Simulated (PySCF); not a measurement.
Gas-phase reaction: 2 C2H5OH + C3O2 → C3H4 (propyne) + 4 HCHO (formaldehyde)

Method: PySCF energies plus ideal-gas RRHO corrections (1 bar). Table values come from the NASA 1993 polynomials. † marks an energy on the PBE0/def2-TZVP geometry and frequencies; other levels use their own. 6-31G* has spherical d functions here. All species are closed-shell singlets. B3LYP is the form with VWN-RPA correlation. The table's entry may be an old estimate for C3O2 (not checked at source).

r2SCAN/def2-TZVP† gives ΔH°(298 K) = 385.7 kJ.

Q: What does B3LYP/6-31G* give, and where does the table lie?

A: B3LYP/6-31G*: 312.4 kJ. Table: 313.7 kJ.
